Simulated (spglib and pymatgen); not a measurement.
SmGaCo: one structure

Space group C2/m (No. 12); a = 10.0737 Å, b = 4.1572 Å, c = 7.0309 Å, α = γ = 90.00°, β = 129.30°

```
atom  site  symmetry       x       y       z
----  ----  --------  ------  ------  ------
Sm      4i         m  0.4379  0.0000  0.1895
Ga      4i         m  0.1858  0.0000  0.5977
Co      4i         m  0.1388  0.0000  0.1888
```

Q: Which lines does a powder of this crystal give with Cu Kα1 radiation (λ = 1.54056 Å)?

A: Simulated powder pattern, Cu Kα1, λ = 1.54056 Å (kinematic, ideal powder, no thermal factors, no anomalous dispersion; the 30 strongest lines at most, above 1 %, up to 2θ = 90°):

```tsv
2θ (°)	d (Å)	I/Imax (%)	hkl
24.24	3.668	25	(110)
25.40	3.503	10.0	(-2 0 2)
32.90	2.720	20	(002)
33.25	2.692	33	(111)
34.68	2.584	100	(-1 1 2)
34.73	2.581	73	(-3 1 1)
35.82	2.505	21	(201)
35.83	2.504	21	(-4 0 2)
36.11	2.485	43	(-3 1 2)
37.89	2.373	15	(-4 0 1)
39.31	2.290	13	(-2 0 3)
40.92	2.203	44	(310)
41.23	2.188	24	(-4 0 3)
43.50	2.079	46	(020)
50.27	1.814	11	(003)
52.47	1.742	16	(311)
55.60	1.652	8.8	(022)
57.35	1.605	9.1	(-3 1 4)
57.57	1.600	11	(221)
57.58	1.599	11	(-4 2 2)
59.03	1.564	8.1	(-4 2 1)
59.30	1.557	10	(-5 1 4)
61.48	1.507	14	(-4 2 3)
61.99	1.496	12	(-6 0 1)
63.60	1.462	15	(113)
68.62	1.367	8.3	(023)
69.02	1.360	20	(-7 1 3)
73.44	1.288	12	(-3 1 5)
74.15	1.278	11	(-1 3 2)
78.76	1.214	12	(-6 2 1)
```

Structure: Materials Project mp-1219037, relaxed with DFT. Analysis: spglib and pymatgen, 0.01 Å.
